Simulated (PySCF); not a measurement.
C₂H₄ClFSi₂, SMILES F[Si@@H](Cl)C#C[SiH3]. Heavy atoms are numbered as in [F:1][Si@@H:2]([Cl:3])[C:4]#[C:5][SiH3:6]. Hydrogens are named by the atom that carries them.

The structure is a stationary point at PBE-D3(BJ)/def2-SVP. The structure was generated by enumeration; whether it is a known compound was not checked.

These are CAM-B3LYP/def2-TZVP in PySCF values and carry that method's errors.

ESP charges are fitted to the potential on shells at 1.4 to 2.0 van der Waals radii. Atomic charges (e), one atom of each kind:

```csv
atom,meta-Löwdin,ESP fit,Mulliken
F1,-0.50,-0.20,-0.31
Si2 (SiH),1.13,0.37,0.69
Cl3,-0.28,-0.11,-0.21
C4,-0.31,-0.11,-0.20
C5,-0.23,-0.13,-0.15
Si6 (SiH3),0.53,0.28,0.27
H on Si2,-0.10,0.00,-0.03
H on Si6,-0.08,-0.04,-0.02
```

Computed Mayer and Wiberg (Löwdin basis) orders of the bonds:
| bond | Mayer | Wiberg |
|---|---|---|
| F1–Si2 | 1.11 | 1.69 |
| Si2–Cl3 | 1.20 | 1.82 |
| Si2–C4 | 0.98 | 1.17 |
| C4–C5 | 2.69 | 2.82 |
| C5–Si6 | 0.92 | 1.19 |
